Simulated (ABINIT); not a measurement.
An input for ABINIT 10.8.3 (BaTiO3 (P4mm)):

```
acell 3*1.0 Angstrom
rprim 
  3.990480000000 0.000000000000 0.000000000000
  0.000000000000 3.990480000000 0.000000000000
  0.000000000000 0.000000000000 4.023030000000
ntypat 3
znucl 56 22 8
natom 5
typat 1 2 3 3 3
xred 
  0.000000000000 0.000000000000 0.000000000000
  0.500000000000 0.500000000000 0.522000000000
  0.500000000000 0.500000000000 0.979000000000
  0.500000000000 0.000000000000 0.488000000000
  0.000000000000 0.500000000000 0.488000000000
pp_dirpath "pseudos"
pseudos "Ba.upf, Ti.upf, O.upf"
ecut 38
ngkpt 4 4 4
nshiftk 1
shiftk 0 0 0
kptopt 1
chksymbreak 0
iscf -2
irdden 1
istwfk *1
nband 60
nbdbuf 4
tolwfr 1e-09
nstep 60
prtvol 0
indata_prefix "in"
outdata_prefix "out"
tmpdata_prefix "tmp"
```

```sh
OMP_NUM_THREADS=1 mpirun -n 4 abinit run.abi > log
```

Q: How long will it take on 4 MPI ranks of Intel Xeon 6975P-C (Granite Rapids), shared host, and how much memory?

It took 26 s; on shared hardware allow 13 s to 53 s. Peak host memory was 0.39 GiB.

[Paths, hosts, dates, memory and timing lines, banners, echoed tables and standing remarks are left out of the program output.]

[Logs are printed without paths, hosts, clocks, repeated set-up lines and the standing remarks that a program may print on its own settings, such as how far it seeks lower states.]

[Runs of the session that timed out or met a known fault of the program may be left out.]

[Hosts, paths, dates, database ids (printed as entryN), source tags and the programs' standing remarks are cut or masked in the printed files.]

[G0W0 gaps are taken among the corrected bands and points alone; a level outside them can change the order at an edge.]

[Where the unnamed code stands beside ABINIT at settings called matched, ABINIT's density can come from a denser mesh and the files from another edition; pairs whose starting gaps differed by over 0.03 eV were left out, so agreement reads better than it is.]
